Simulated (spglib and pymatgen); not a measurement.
Sc(Al₂Fe)₄ in I4/mmm

Space group I4/mmm (No. 139); a = b = 8.606 Å, c = 4.965 Å, α = β = γ = 90.00°

```json
[
 {"atom": "Sc", "site": "2a", "symmetry": "4/mmm", "x": "0.0000", "y": "0.0000", "z": "0.0000"},
 {"atom": "Al", "site": "8i", "symmetry": "m2m.", "x": "0.0000", "y": "0.3376", "z": "0.0000"},
 {"atom": "Al", "site": "8j", "symmetry": "m2m.", "x": "0.0000", "y": "0.2183", "z": "0.5000"},
 {"atom": "Fe", "site": "8f", "symmetry": "..2/m", "x": "0.2500", "y": "0.2500", "z": "0.2500"}
]
```

Question: Describe the stacking of atomic layers parallel to (110) and the surface mesh of an ideal cut.

Answer: Surface mesh 4.965 Å × 6.572 Å, angle 112.2°, area 30.21 Å². The stacking repeats (up to a lateral shift) every 6.085 Å. Layers (atoms within 0.1 Å grouped), per mesh:

```csv
layer,height (Å),atoms,gap to next (Å)
1,0.00,Sc Fe2,1.33
2,1.33,Al2,0.73
3,2.05,Al2,0.99
4,3.04,Fe2,0.99
5,4.03,Al2,0.73
6,4.76,Al2,1.33
```

Structure: Materials Project mp-3701, relaxed with DFT. Worked out with spglib and pymatgen to 0.01 Å.
